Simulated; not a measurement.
The crystal is WSi2N4/WSi2N4 (MoSi2N4 type bilayer).

The cell holds 14 atoms: 2 W, 8 N and 4 Si. Cell: a = 2.883 Å, b = 2.883 Å, c = 56.600 Å, α = 90.0°, β = 90.0°, γ = 120.0°. It derives from N4Si2W1. Regions: layer 1 (WSi2N4), 7 atoms (1 W, 4 N and 2 Si); layer 2 (WSi2N4), 7 atoms (1 W, 4 N and 2 Si). Vacuum lies along c.

```xyz
14
Lattice="2.8834 0.0000 0.0000 -1.4417 2.4971 0.0000 0.0000 0.0000 56.6000" Properties=species:S:1:pos:R:3
W     0.0000    0.0000   23.4350
N     0.0000    1.6647   24.6763
N     0.0000    1.6647   22.1925
Si    0.0000    1.6647   26.4097
Si    0.0000    1.6647   20.4574
N     1.4417    0.8324   26.9090
N     1.4417    0.8324   19.9498
W     1.4417    0.8324   33.1650
N     0.0000    0.0000   34.4075
N     0.0000    0.0000   31.9238
Si    0.0000    0.0000   36.1426
Si    0.0000    0.0000   30.1906
N     0.0000    1.6647   36.6502
N     0.0000    1.6647   29.6892
```

The structure was relaxed with PBEsol-D3(BJ). In the band run's own cell and settings the largest force is 0.09 eV/Å. The runs that relaxed it are not among those shown. Spin-orbit coupling is left out unless a run names it.

Gaps computed with an electronic-structure code without a self-energy: PBEsol 1.83 eV and PBEsol+SOC 1.82 eV.

Q: Estimate the G0W0@PBEsol gap with 9×9×1 mesh, 601 empty bands, screening to 75 eV, PAW set soft_1 files.

About 2.65 eV: on its mesh the run moves the gap from 1.83 eV by +0.82 eV. Bands and cutoff are finite, so the gap is not at the basis limit. The miss can reach some tenths of an eV and take either sign; the mesh is an error of its own. The mesh in the plane is coarse for a sheet; gap and any exciton binding can still move on denser ones. The many-body steps are scalar-relativistic: spin-orbit coupling is not in them.

Wall times in the study that this comes from, which may hold more runs than are used here (Si2WN4, 14 atoms, k-mesh 9×9×1, cutoff 420 eV), all on 1 × NVIDIA H100 80GB HBM3 (shared by up to 6 runs) with 3 threads of AMD EPYC 7R13 (Zen 3), shared host:

| run | level | empty bands | screening cutoff | frequencies | wall time |
| --- | --- | --- | --- | --- | --- |
| SCF and bands | PBEsol | – | – | – | 13 s |
| G0W0 | PBEsol | 601 | 75 eV | contour deformation | 3.8 min |
| SCF and bands | PBEsol, spin-orbit | – | – | – | 11 s |

[Paths, hosts, dates, memory and timing lines, banners, echoed tables and standing remarks are left out of the program output.]

[Logs are printed without paths, hosts, clocks, repeated set-up lines and the standing remarks that a program may print on its own settings, such as how far it seeks lower states.]

[Runs of the session that timed out or met a known fault of the program may be left out.]

[Cells called generated may have been cut or substituted from an entry of the Crystallography Open Database or the Materials Project.]

[Hosts, paths, dates, database ids (printed as entryN), source tags and the programs' standing remarks are cut or masked in the printed files.]
